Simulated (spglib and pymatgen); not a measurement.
Rb₈Zr₆MnBr₂₀ in Fm-3m

Space group Fm-3m (No. 225); a = b = c = 17.0897 Å, α = β = γ = 90.00°

```json
[
 {"atom": "Rb", "site": "32f", "symmetry": ".3m", "x": "0.3596", "y": "0.3596", "z": "0.3596"},
 {"atom": "Zr", "site": "24e", "symmetry": "4m.m", "x": "0.0000", "y": "0.0000", "z": "0.1427"},
 {"atom": "Mn", "site": "4a", "symmetry": "m-3m", "x": "0.0000", "y": "0.0000", "z": "0.0000"},
 {"atom": "Br", "site": "48h", "symmetry": "m.m2", "x": "0.0000", "y": "0.1617", "z": "0.1617"},
 {"atom": "Br", "site": "24e", "symmetry": "4m.m", "x": "0.0000", "y": "0.0000", "z": "0.3148"},
 {"atom": "Br", "site": "8c", "symmetry": "-43m", "x": "0.2500", "y": "0.2500", "z": "0.2500"}
]
```

### Question
Decompose the zone-centre vibrations into irreducible representations and say which are IR or Raman active.

### Answer
Point group m-3m, 35 atoms in the primitive cell, 105 modes. Γ = 4A1g + A2g + 5Eg + 5T1g + 7T2g + 2A2u + 2Eu + 11T1u + 5T2u. Acoustic: T1u. IR active: 10T1u. Raman active: 4A1g + 5Eg + 7T2g. Silent: A2g + 5T1g + 2A2u + 2Eu + 5T2u. (Labels as in phonopy's character tables, standard setting.)

The structure is the DFT-relaxed one (GGA, GGA+U or r2SCAN) of Materials Project entry mp-1209503. Analysis: spglib and pymatgen, 0.01 Å.
